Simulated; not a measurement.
# Stack of 1T-GeClBr under 2H-CrSSe, upper layer turned by 180° in a perpendicular field, part 2 of 3

Wanted: the out-of-plane response of the stack of 1T-GeClBr under 2H-CrSSe, upper layer turned by 180°. A positive field points along +c.

Plane-wave DFT, PBEsol-D3(BJ), built-in PAW.

So far. Step 2 (Relaxation): The lattice constant a goes from 3.144 to 3.290 Å.

### 3. Single point, field 0

A sawtooth potential applies the field, turning back in the middle of the vacuum. With the dipole correction the typed value is the field outside the slab. The induced dipole is small, so the SCF threshold is tight.

The cell differs from the one that the last finished run ended in (c 48.833 → 27.542 Å).

File input.yaml:

```yaml
crystal:
  lattice:
    - [3.2903159043, 0.0, 0.0]
    - [-1.6451579521, 2.8494971596, 0.0]
    - [0.0, 0.0, 27.5421983116]
  atoms:
    - { symbol: Br, position: [0.6666666667, 0.3333333333, 0.3267713019] }
    - { symbol: Ge, position: [0.0, 0.0, 0.3967545658] }
    - { symbol: Cl, position: [0.3333333333, 0.6666666667, 0.4608667495] }
    - { symbol: Se, position: [0.0, 0.0, 0.5679312862] }
    - { symbol: Cr, position: [0.3333333333, 0.6666666667, 0.6237673093] }
    - { symbol: S, position: [0.0, 0.0, 0.6732286981] }
kpoints:
  mp_grid: { grid: [18, 18, 1] }
  band_path:
    path: [[0, 0, 0], [0.5, 0, 0], [0.33333333, 0.33333333, 0], [0, 0, 0]]
    npoints: 16
hamiltonian:
  xc: pbesol
  dispersion: d3bj
scf:
  occupations: { method: fermi_dirac, width: 0.02585 }
  convergence: { dr2_threshold: 1.0e-10 }
efield:
  axis: 3
  dipole_correction: true
  ramp_position: 0.97
  ramp_width: 0.06
  amplitude: 0
output:
  dos: { projected: true, e_range: [-6, 5] }
  bader: true
  write_potential: true
  write_density: true
  volumetric_format: npy
  elf: true
```

The run is started by

```console
dft run input.yaml --threads 4 --pin off --max-ram 6144MiB --backend cpu --events-out ev --progress --plain --runs-dir out
```

Numbers of over 12 decimals in the logs are rounded to 6 here.

The program printed:

```text
[...]
Crystal: 6 atoms, lattice volume = 258.229 Å³
Basis set: ecut = 420 eV, 5133 PW (Γ)
Bands: 39, of which v1, the nominal top of the filled ones, is band 32 counted from 1 (31 counted from 0)
Symmetry: 6 space group operations
[...]
k-points: 37 of 324 (time reversal used)
[...]
SCF iter   1: F=—  HF=-17713.025154 eV  |F-HF|=—  |Δ(HF+E_count)|=         —  Δρ=6.07e-3  dr2=1.51e-1  ethr=1.77e-3  p=-0.026 e·Å  D=-1.80e-2 V/Å  ΔV_dip=0.50 eV  dr2_dipole=1.45e-3  V_vac-E_F(+/−)=5.50/5.01 eV  ⟨swp⟩=11.8  Hψ=7296  notcnv=0
efield: sawtooth ramp at fractional position 0.9700 (set: `efield.ramp_position`, or a place that a band, a saddle search or an elastic batch's reference lends), width 0.0600; the density the first Hamiltonian is built on has a dipole p = -0.026 e·Å; the dipole correction subtracts the counter field D = -1.80e-2 V/Å, which shifts the + side's vacuum level by +0.50 eV against the − side's; the planar-averaged density in the ramp window peaks in size at 2.8e-5 e/Å³
[...]
SCF iter   2: F=—  HF=-17713.284061 eV  |F-HF|=—  |Δ(HF+E_count)|=   2.59e-1  Δρ=2.41e-2  dr2=3.11e0  ethr=2.35e-4  p=-0.042 e·Å  D=-2.94e-2 V/Å  ΔV_dip=0.81 eV  dr2_dipole=2.52e-1  V_vac-E_F(+/−)=5.95/5.14 eV  ⟨swp⟩=3.5  Hψ=3355  notcnv=0  defer=55  recentre
[...]
SCF iter  15: F=-17713.005194 eV  HF=-17713.005194 eV  |F-HF|=2.55e-11  |Δ(HF+E_count)|=  1.67e-10  Δρ=6.70e-8  dr2=5.17e-11  ethr=1.00e-12  p=-0.063 e·Å  D=-4.44e-2 V/Å  ΔV_dip=1.22 eV  dr2_dipole=4.41e-12  V_vac-E_F(+/−)=5.75/4.53 eV  ⟨swp⟩=8.9  Hψ=4053  notcnv=0
SCF 1 converged in 15 iterations: F = -17713.005194 eV  dr2 = 5.17e-11
[...]
NSCF: frozen V_eff on 49 k-points
efield: sawtooth ramp at fractional position 0.9700 (kept from the solve that this one continues, or follows in the run), width 0.0600; the density the first Hamiltonian is built on has a dipole p = -0.063 e·Å; the dipole correction subtracts the counter field D = -4.44e-2 V/Å, which shifts the + side's vacuum level by +1.22 eV against the − side's; the planar-averaged density in the ramp window peaks in size at 1.5e-5 e/Å³
WARN: The output density's exchange-correlation potential varies sharply where the density is thin. Do not read a vacuum level from v_tot or v_xc, or from such a field of the output density. On a cell that repeats whose density bears no net charge and no dipole along the vacuum's axis use v_es (v_loc + v_h of the components); under efield.dipole_correction with no amplitude use v_es + v_field, which holds any externa [...]
SCF converged after 15 iterations
Free energy (F): -17713.005194 eV
[...]
Internal energy: -17713.004509 eV  (E = F + TS)
E sigma→0 (E₀):  -17713.004851 eV
Entropy (-TS):   -0.000685 eV (-0.114 meV/atom)
Fermi energy:    1.292472 eV
Dipole field:    D = -0.044382 V/Å  (p = -0.063336 e·Å, saw-weighted, corrected)
Work function:   Φ+ = 5.7542 eV   Φ− = 4.5319 eV
Levels:          The Fermi level and band energies are counted from a zero that moves with the ramp; work functions are not
[...]
--- Band table (eV; the first three rows and the last of 37) ---
  k-point 0: bands = [... 28 lower, -0.0404, -0.0404, 0.4359, 1.2508, 3.2406, 3.2406, 3.5187, 3.5187, ... 3 higher]
  k-point 1: bands = [... 28 lower, -0.2140, -0.0915, 0.5165, 1.2225, 3.1267, 3.2599, 3.3428, 3.4617, ... 3 higher]
  k-point 2: bands = [... 28 lower, -0.2323, -0.1582, 0.5641, 1.1289, 2.8589, 3.0016, 3.1883, 3.4281, ... 3 higher]
  k-point 36: bands = [... 28 lower, -2.0660, -1.1598, -0.3196, 0.6826, 1.3320, 2.3058, 2.4171, 2.5142, ... 3 higher]
--- Bader charges: 6 sites ---
  site symbol  charge [e]  shift [e]
     0     Br     -0.4249     0.0000
     1     Ge      0.9337     0.0004
     2     Cl     -0.5230     0.0004
     3     Se     -0.4318     0.0011
     4     Cr      1.0580     0.0025
     5      S     -0.6120     0.0014
  estimated error of the sums over rays = 6.4e-4 e
```

Elapsed: 26 s, on 4 threads of Arm Neoverse V2, shared host; peak memory 0.86 GiB; 1.7 min of CPU time.

This step gave:

```yaml
energy_at_zero_smearing: -17713.0049 eV
dipole_along_the_normal: -0.06334 e·Å
gap_along_the_path: 0.08120 eV
smallest_direct_gap_along_the_path: 0.6493 eV
step_between_the_vacuum_levels: 1.222 eV
ionisation_energy_upper_face: 5.796 eV
electron_affinity_upper_face: 5.715 eV
ionisation_energy_lower_face: 4.574 eV
gap_the_smaller_of_path_and_mesh: 0.08120 eV
```

Running mean over a fixed 2.7 Å (it still follows the layers) of the planar mean; the ramp of the sawtooth is left out. The electron's electrostatic potential energy less the Fermi level by z:

| z (Å) | electron's electrostatic potential energy less the Fermi level (eV) |
| --- | --- |
| 4 | 4.53 |
| 5 | 4.53 |
| 6 | 4.49 |
| 7 | 3.64 |
| 8 | -2.09 |
| 9 | -5.36 |
| 10 | -8.46 |
| 11 | -5.95 |
| 12 | -6.52 |
| 13 | -2.13 |
| 14 | -0.515 |
| 15 | -1.16 |
| 16 | -5.53 |
| 17 | -7.34 |
| 18 | -6.86 |
| 19 | -1.85 |
| 20 | 2.91 |
| 21 | 5.57 |
| 22 | 5.75 |
| 23 | 5.75 |
| 24 | 5.75 |

The density of states has structure finer than the step of the table below, so its rows give means over 0.2 eV, whole bins alone (the curve runs from -6 to 2.02 eV). Peaks (eV: height): -4.65: 11.7, -4.02: 10.5, -1.53: 13.1, -0.90: 13.4, 0.81: 9.10, 1.14: 8.31, 1.36: 15.0.

Table of density of states by energy, zero at the Fermi level of the run, which the smearing sets inside the gap; means over each step:

| energy (eV) | density of states (states/eV a cell) |
| --- | --- |
| -5.8 | 3.72 |
| -5.6 | 5.82 |
| -5.4 | 3.90 |
| -5.2 | 2.88 |
| -5.0 | 3.56 |
| -4.8 | 4.79 |
| -4.6 | 6.33 |
| -4.4 | 4.86 |
| -4.2 | 5.57 |
| -4.0 | 7.40 |
| -3.8 | 4.46 |
| -3.6 | 3.24 |
| -3.4 | 3.49 |
| -3.2 | 4.65 |
| -3.0 | 5.61 |
| -2.8 | 5.13 |
| -2.6 | 4.71 |
| -2.4 | 4.04 |
| -2.2 | 4.56 |
| -2.0 | 4.24 |
| -1.8 | 2.81 |
| -1.6 | 4.98 |
| -1.4 | 6.47 |
| -1.2 | 2.11 |
| -1.0 | 2.96 |
| -0.8 | 6.45 |
| -0.6 | 1.33 |
| -0.4 | 0.736 |
| -0.2 | 0.704 |
| 0.0 | 0.381 |
| 0.2 | 1.27 |
| 0.4 | 2.85 |
| 0.6 | 3.89 |
| 0.8 | 6.89 |
| 1.0 | 4.79 |
| 1.2 | 4.37 |
| 1.4 | 5.36 |
| 1.6 | 3.14 |
| 1.8 | 4.91 |

Projected DOS per atom over height of the atomic layer and energy from the Fermi level. Layers: Br Ge Cl Se Cr S from below.

Ten even steps from '_' (0.00 states/eV) to '@' (3.09 states/eV), each cell a mean:
```
__::__..==::
__::__..==::
..--....++..
..::..::@@..
________**__
________..__
________..__
______..%%::
______..--..
--....====--
::____..::__
==....::::..
--__....--::
::__::::====
::__--::::--
::__--......
--__++==::++
==__==::..::
--..--::::--
::..::......
--..==::....
::..--::____
```
Columns: height of the atomic layer (Å) from 9 to 18.5 (not evenly spaced); rows upwards: energy from the Fermi level (eV) from -5.96 to 1.96.

Electronic bands along the path, in eV, zero at the Fermi level of the run, which the smearing sets inside the gap:

| point | band 29 | band 30 | band 31 | band 32 | band 33 | band 34 | band 35 | band 36 |
| --- | --- | --- | --- | --- | --- | --- | --- | --- |
| Γ | -1.33 | -1.33 | -0.86 | -0.04 | 1.95 | 1.95 | 2.23 | 2.23 |
| halfway | -2.04 | -1.44 | -1.23 | -0.67 | 0.94 | 1.19 | 1.39 | 1.72 |
| M | -2.61 | -1.71 | -1.57 | -0.91 | 0.38 | 0.57 | 0.65 | 2.48 |
| halfway | -3.04 | -2.29 | -1.54 | -0.77 | 0.27 | 0.76 | 0.97 | 1.81 |
| K | -3.36 | -2.45 | -1.61 | -0.61 | 0.04 | 1.01 | 1.12 | 1.22 |
| halfway | -2.41 | -1.30 | -1.20 | -0.75 | 0.80 | 0.92 | 1.36 | 1.68 |
| Γ | -1.33 | -1.33 | -0.86 | -0.04 | 1.95 | 1.95 | 2.23 | 2.23 |

ELF in the ca plane at fractional y = 1.000, with atoms of Ge and Se and S within 0.2 Å of it. It is the smooth field of the valence electrons, not physical close to the nuclei.

Values, 5 rows by 16 columns, each cell a mean:
```
0.18 0.26 0.22 0.29 0.13 0.12 0.80 0.56 0.45 0.62 0.64 0.84 0.29 0.01 0.00 0.00
0.71 0.46 0.34 0.35 0.65 0.21 0.42 0.61 0.27 0.39 0.62 0.37 0.05 0.00 0.00 0.00
0.84 0.57 0.17 0.40 0.81 0.33 0.11 0.29 0.12 0.15 0.22 0.06 0.01 0.00 0.00 0.00
0.57 0.38 0.39 0.33 0.49 0.15 0.59 0.71 0.36 0.52 0.76 0.56 0.11 0.00 0.00 0.00
0.09 0.24 0.15 0.28 0.07 0.15 0.82 0.43 0.45 0.58 0.50 0.88 0.34 0.02 0.00 0.00
```
Columns run along c (16.0 Å, from fractional 0.31 to 0.89 of the cell), rows up along a (3.3 Å). Atoms in or near the plane, at fractional coordinates: Ge at (0.40, 0.00), Se at (0.57, 0.00), S at (0.67, 0.00).

Valence density in the ca plane at fractional y = 1.000, with atoms of Ge and Se and S within 0.2 Å of it. It is the smooth field of the valence electrons, not physical close to the nuclei.

Ten steps, logarithmic in the rise over the least value, from '0' (0 e/Å³) to '9' (39 e/Å³), each cell a mean:
```
00000000000258731000000126863111222221000000
00000000000123311000000013432111222210000000
00000001111111111111000001111111111100000000
00000011111000001111000000011111110000000000
00000011211000001111000000000111100000000000
00000001111000001111000001111111111000000000
00000000110112211000000012221111122210000000
00000000000146521000000125652111222221000000
00000000000269841000000137973111221221000000
```
Columns run along c (16.0 Å, from fractional 0.22 to 0.80 of the cell), rows up along a (3.3 Å). Atoms in or near the plane, at fractional coordinates: Ge at (0.40, 0.00), Se at (0.57, 0.00), S at (0.67, 0.00).

Electrostatic potential energy in the ca plane at fractional y = 1.000, with atoms of Ge and Se and S within 0.2 Å of it. With pseudopotentials it is smooth inside the atoms' cores, unlike the true potential.

Values in eV, 5 rows by 16 columns, each cell a mean:
```
-16 -30  -2   5   4 -13 -14   0 -26 -17   6   7   7   7   7   7
 -1  -6   1   3   5  -2  -3  -2  -2   2   6   7   7   7   7   7
  2   1   0   1   5   4   1  -7   1   5   6   7   7   7   7   7
 -5 -13   1   4   5  -7  -8  -1  -8  -3   6   7   7   7   7   7
-19 -33  -3   5   3 -12 -13  -1 -29 -21   6   7   7   7   7   7
```
Columns run along c (16.0 Å, from fractional 0.36 to 0.94 of the cell; values clipped at the 3rd and 97th percentile), rows up along a (3.3 Å). Atoms in or near the plane, at fractional coordinates: Ge at (0.40, 0.00), Se at (0.57, 0.00), S at (0.67, 0.00).

The gap is 0.08 eV, with the valence edge 5.80 eV and the conduction edge 5.71 eV under the upper vacuum level.

### 4. Single point, field 0.1 V/Å

Edit input.yaml of step 3 so:

```diff
@@ -28,6 +28,4 @@
   ramp_width: 0.06
-  amplitude: 0
+  amplitude: 0.1
 output:
-  dos: { projected: true, e_range: [-6, 5] }
-  bader: true
   write_potential: true
@@ -35,2 +33 @@
   volumetric_format: npy
-  elf: true
```

The program printed:

```text
[...]
Crystal: 6 atoms, lattice volume = 258.229 Å³
Basis set: ecut = 420 eV, 5133 PW (Γ)
Bands: 39, of which v1, the nominal top of the filled ones, is band 32 counted from 1 (31 counted from 0)
Symmetry: 6 space group operations
[...]
k-points: 37 of 324 (time reversal used)
[...]
k-point 0: bands = [... 28 lower, -0.0913, -0.0913, 0.4398, 1.2956, 3.2844, 3.2844, 3.5562, 3.5562, ... 3 higher]
  k-point 1: bands = [... 28 lower, -0.2222, -0.1424, 0.5176, 1.2675, 3.1698, 3.3046, 3.3808, 3.4984, ... 3 higher]
  k-point 2: bands = [... 28 lower, -0.2830, -0.1625, 0.5657, 1.1747, 2.8973, 3.0447, 3.2315, 3.4663, ... 3 higher]
  k-point 36: bands = [... 28 lower, -2.0270, -1.1936, -0.2837, 0.7229, 1.3722, 2.2634, 2.3824, 2.5546, ... 3 higher]
[key lines of the parts left out:]
SCF converged after 20 iterations
Free energy (F): -17713.001656 eV
Fermi energy:    1.335107 eV
Dipole field:    D = -0.005200 V/Å  (p = -0.007420 e·Å, saw-weighted, corrected)
```

Wall time 19 s (4 threads); peak memory 0.84 GiB.

The dipole is -0.00742 e·Å, 0.0559 e·Å from its value without field, and the gap 0.077 eV.

### 5. Single point, field -0.1 V/Å

Edit input.yaml of step 4 so:

```diff
@@ -28,3 +28,3 @@
   ramp_width: 0.06
-  amplitude: 0.1
+  amplitude: -0.1
 output:
```

The program printed:

```text
[...]
Crystal: 6 atoms, lattice volume = 258.229 Å³
Basis set: ecut = 420 eV, 5133 PW (Γ)
Bands: 39, of which v1, the nominal top of the filled ones, is band 32 counted from 1 (31 counted from 0)
Symmetry: 6 space group operations
[...]
k-points: 37 of 324 (time reversal used)
[...]
k-point 0: bands = [... 28 lower, 0.0102, 0.0102, 0.4337, 1.2053, 3.1956, 3.1956, 3.4802, 3.4802, ... 3 higher]
  k-point 1: bands = [... 28 lower, -0.1981, -0.0410, 0.5178, 1.1768, 3.0823, 3.2142, 3.3038, 3.4240, ... 3 higher]
  k-point 2: bands = [... 28 lower, -0.1820, -0.1576, 0.5656, 1.0822, 2.8190, 2.9579, 3.1441, 3.3890, ... 3 higher]
  k-point 36: bands = [... 28 lower, -2.1054, -1.1275, -0.3551, 0.6414, 1.2908, 2.3479, 2.4485, 2.4727, ... 3 higher]
[key lines of the parts left out:]
SCF converged after 20 iterations
Free energy (F): -17713.014321 eV
Fermi energy:    1.249028 eV
Dipole field:    D = -0.083527 V/Å  (p = -0.119198 e·Å, saw-weighted, corrected)
```

Elapsed: 19 s, on 4 threads; peak memory 0.84 GiB; 76 s of CPU time.

The dipole is -0.119 e·Å, -0.0559 e·Å from its value without field, and the gap 0.085 eV.

### 6. Single point, field 0.2 V/Å

Edit input.yaml of step 5 so:

```diff
@@ -28,3 +28,3 @@
   ramp_width: 0.06
-  amplitude: -0.1
+  amplitude: 0.2
 output:
```

The program printed:

```text
[...]
Crystal: 6 atoms, lattice volume = 258.229 Å³
Basis set: ecut = 420 eV, 5133 PW (Γ)
Bands: 39, of which v1, the nominal top of the filled ones, is band 32 counted from 1 (31 counted from 0)
Symmetry: 6 space group operations
[...]
k-points: 37 of 324 (time reversal used)
[...]
k-point 0: bands = [... 28 lower, -0.1424, -0.1424, 0.4451, 1.3395, 3.3270, 3.3270, 3.5927, 3.5927, ... 3 higher]
  k-point 1: bands = [... 28 lower, -0.2216, -0.1935, 0.5209, 1.3116, 3.2115, 3.3481, 3.4177, 3.5340, ... 3 higher]
  k-point 2: bands = [... 28 lower, -0.3336, -0.1700, 0.5702, 1.2196, 2.9342, 3.0869, 3.2733, 3.5035, ... 3 higher]
  k-point 36: bands = [... 28 lower, -1.9886, -1.2283, -0.2478, 0.7620, 1.4112, 2.2207, 2.3453, 2.5939, ... 3 higher]
[key lines of the parts left out:]
SCF converged after 20 iterations
Free energy (F): -17713.003712 eV
Fermi energy:    1.376743 eV
Dipole field:    D = 0.034032 V/Å  (p = 0.048565 e·Å, saw-weighted, corrected)
```

Run time: 19 s. Hardware: 4 threads; peak memory 0.84 GiB; 75 s of CPU time.

The dipole is 0.0486 e·Å, 0.112 e·Å from its value without field, and the gap 0.072 eV.

### 7. Single point, field -0.2 V/Å

Edit input.yaml of step 6 so:

```diff
@@ -28,3 +28,3 @@
   ramp_width: 0.06
-  amplitude: 0.2
+  amplitude: -0.2
 output:
```

The program printed:

```text
[...]
Crystal: 6 atoms, lattice volume = 258.229 Å³
Basis set: ecut = 420 eV, 5133 PW (Γ)
Bands: 39, of which v1, the nominal top of the filled ones, is band 32 counted from 1 (31 counted from 0)
Symmetry: 6 space group operations
[...]
k-points: 37 of 324 (time reversal used)
[...]
k-point 0: bands = [... 28 lower, 0.0603, 0.0603, 0.4330, 1.1595, 3.1496, 3.1496, 3.4409, 3.4409, ... 3 higher]
  k-point 1: bands = [... 28 lower, -0.1766, 0.0091, 0.5216, 1.1309, 3.0369, 3.1675, 3.2641, 3.3855, ... 3 higher]
  k-point 2: bands = [... 28 lower, -0.1610, -0.1321, 0.5704, 1.0351, 2.7778, 2.9137, 3.0988, 3.3490, ... 3 higher]
  k-point 36: bands = [... 28 lower, -2.1450, -1.0972, -0.3896, 0.5992, 1.2487, 2.3894, 2.4304, 2.4754, ... 3 higher]
[key lines of the parts left out:]
SCF converged after 20 iterations
Free energy (F): -17713.029033 eV
Fermi energy:    1.204958 eV
Dipole field:    D = -0.122654 V/Å  (p = -0.175035 e·Å, saw-weighted, corrected)
```

Run time: 19 s. Hardware: 4 threads; peak memory 0.85 GiB; 75 s of CPU time.

The dipole is -0.175 e·Å, -0.112 e·Å from its value without field, and the gap 0.089 eV.

### 8. Single point, field 0.35 V/Å

Edit input.yaml of step 7 so:

```diff
@@ -28,4 +28,6 @@
   ramp_width: 0.06
-  amplitude: -0.2
+  amplitude: 0.35
 output:
+  dos: { projected: true, e_range: [-6, 5] }
+  bader: true
   write_potential: true
@@ -33 +35,2 @@
   volumetric_format: npy
+  elf: true
```

The program printed:

```text
[...]
Crystal: 6 atoms, lattice volume = 258.229 Å³
Basis set: ecut = 420 eV, 5133 PW (Γ)
Bands: 39, of which v1, the nominal top of the filled ones, is band 32 counted from 1 (31 counted from 0)
Symmetry: 6 space group operations
[...]
k-points: 37 of 324 (time reversal used)
[...]
k-point 36: bands = [... 28 lower, -1.9327, -1.2816, -0.1949, 0.8181, 1.4672, 2.1564, 2.2867, 2.6502, ... 3 higher]
--- Bader charges: 6 sites ---
  site symbol  charge [e]  shift [e]
     0     Br     -0.4388     0.0000
     1     Ge      0.9334     0.0004
     2     Cl     -0.5172     0.0004
     3     Se     -0.4412     0.0011
     4     Cr      1.0587     0.0025
     5      S     -0.5949     0.0014
  estimated error of the sums over rays = 6.9e-4 e
[key lines of the parts left out:]
SCF converged after 20 iterations
Free energy (F): -17713.017305 eV
Fermi energy:    1.436935 eV
Dipole field:    D = 0.093004 V/Å  (p = 0.132722 e·Å, saw-weighted, corrected)
```

Elapsed: 29 s, on 4 threads; peak memory 0.84 GiB.

The dipole is 0.133 e·Å, 0.196 e·Å from its value without field, and the gap 0.064 eV.

### 9. Response, atoms held

This step: plane-wave DFT, PBEsol-D3(BJ), built-in PAW; response to a field along the normal, atoms held.

The dipoles give the slope, and the difference of two potentials shows where the field is screened.

Numbers from this step:

- equivalent conductor thickness p/(ε₀AE): 10.79 Å
- distance between the outer atoms: 9.542 Å

Table of dipole of the cell by applied field:

| applied field (V/Å) | dipole of the cell (e·Å) |
| --- | --- |
| -0.200 | -0.175 |
| -0.100 | -0.119 |
| 0.000 | -0.0633 |
| 0.100 | -0.00742 |
| 0.200 | 0.0486 |
| 0.350 | 0.133 |

Local field over the applied field, running mean. From the potentials at -0.1 and 0.1 V/Å; running mean over 2.5 Å. Table of local field over applied field by z:

| z (Å) | local field over applied field |
| --- | --- |
| 4.5 | 0.999 |
| 5.0 | 0.996 |
| 5.5 | 0.989 |
| 6.0 | 0.968 |
| 6.5 | 0.916 |
| 7.0 | 0.806 |
| 7.5 | 0.642 |
| 8.0 | 0.459 |
| 8.5 | 0.283 |
| 9.0 | 0.143 |
| 9.5 | 0.0667 |
| 10.0 | 0.0461 |
| 10.5 | 0.0473 |
| 11.0 | 0.0520 |
| 11.5 | 0.0531 |
| 12.0 | 0.0665 |
| 12.5 | 0.113 |
| 13.0 | 0.183 |
| 13.5 | 0.240 |
| 14.0 | 0.264 |
| 14.5 | 0.254 |
| 15.0 | 0.200 |
| 15.5 | 0.123 |
| 16.0 | 0.0689 |
| 16.5 | 0.0404 |
| 17.0 | 0.0302 |
| 17.5 | 0.0436 |
| 18.0 | 0.0795 |
| 18.5 | 0.159 |
| 19.0 | 0.301 |
| 19.5 | 0.474 |
| 20.0 | 0.648 |
| 20.5 | 0.807 |
| 21.0 | 0.915 |
| 21.5 | 0.968 |
| 22.0 | 0.989 |
| 22.5 | 0.996 |
| 23.0 | 0.999 |

Electrons, planar mean, per unit field. Induced electron density against z:

| z (Å) | induced electron density (e/Å³ per V/Å) |
| --- | --- |
| 4.5 | 5.8e-6 |
| 5.0 | 1.7e-5 |
| 5.5 | 5.0e-5 |
| 6.0 | 1.4e-4 |
| 6.5 | 4.0e-4 |
| 7.0 | 0.00108 |
| 7.5 | 0.00251 |
| 8.0 | 0.00384 |
| 8.5 | 0.00217 |
| 9.0 | 5.7e-4 |
| 9.5 | 1.2e-4 |
| 10.0 | -5.8e-4 |
| 10.5 | 2.9e-5 |
| 11.0 | 1.2e-4 |
| 11.5 | 1.7e-5 |
| 12.0 | 2.7e-4 |
| 12.5 | -3.8e-4 |
| 13.0 | -0.00149 |
| 13.5 | -0.00207 |
| 14.0 | -1.7e-4 |
| 14.5 | 0.00180 |
| 15.0 | 0.00146 |
| 15.5 | 6.8e-4 |
| 16.0 | 5.3e-4 |
| 16.5 | -5.2e-4 |
| 17.0 | 1.2e-5 |
| 17.5 | 3.3e-4 |
| 18.0 | -4.2e-4 |
| 18.5 | -8.3e-4 |
| 19.0 | -0.00180 |
| 19.5 | -0.00364 |
| 20.0 | -0.00251 |
| 20.5 | -0.00110 |
| 21.0 | -4.1e-4 |
| 21.5 | -1.5e-4 |
| 22.0 | -5.0e-5 |
| 22.5 | -1.6e-5 |
| 23.0 | -5.3e-6 |

The smaller of the gaps on the path and on the k-mesh, counted as 0 under 0.03 eV. Gap against applied field:

| applied field (V/Å) | gap (eV) |
| --- | --- |
| -0.200 | 0.0891 |
| -0.100 | 0.0854 |
| 0.000 | 0.0812 |
| 0.100 | 0.0766 |
| 0.200 | 0.0717 |
| 0.350 | 0.0637 |

By hand: between -0.1 and 0.1 V/Å the dipole changes by 0.1118 e·Å, a slope of 0.5589 e·Å²/V. A perfect conductor of thickness t has p = ε₀AEt, so t = 180.95 × 0.5589 / 9.376 = 10.79 Å (e/ε₀ = 180.95 V·Å, A in Å²).

The induced dipole is that of a conductor 10.79 Å thick.

(Continued in part 3 of 3.)

[Logs are printed without paths, hosts, clocks, repeated set-up lines and the standing remarks that a program may print on its own settings, such as how far it seeks lower states.]

[Hosts, paths, dates, database ids (printed as entryN), source tags and the programs' standing remarks are cut or masked in the printed files.]

[Maps of the electrostatic potential energy from the program leave out the sawtooth potential of an applied field or a dipole correction, so their vacuum need not be flat; planar profiles and work functions include it.]

[The density of states shown here was stored with 400 of the rows of the run's finer table, so its peaks can read low, often by over a quarter, or be missed, and its means over a window can be off by a tenth or more.]
